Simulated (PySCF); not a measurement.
Gas-phase reaction: InHCl₂ + 2 H₂ ⇌ InH₃ + 2 HCl

Computed with PySCF and rigid-rotor harmonic-oscillator thermochemistry at 1 bar. † marks an energy on the PBE0/def2-TZVP geometry and frequencies. CCSD(T) freezes the core. All species are closed-shell singlets. In: scalar-relativistic def2 core potential, no spin-orbit coupling. InHCl₂, InH₃: computed as isolated molecules; such fragments, hydroxides, amides, oligomers or adducts are transient or little studied in the gas. CCSD(T) isn't extrapolated to the basis-set limit.

ωB97M-V/def2-TZVP† gives ΔH°(298 K) = 211 kJ.

Problem. What do CCSD(T)/def2-TZVPP†, M06-2X/def2-TZVP†, BLYP/def2-TZVP† give?

Solution. CCSD(T)/def2-TZVPP†: 203 kJ; M06-2X/def2-TZVP†: 249 kJ; BLYP/def2-TZVP†: 212 kJ. For scale, ΔH°(298 K) is 211 kJ at this level, 212 kJ at ωB97X-V/def2-TZVP†, and runs from 194 to 249 kJ over the 18 levels computed.
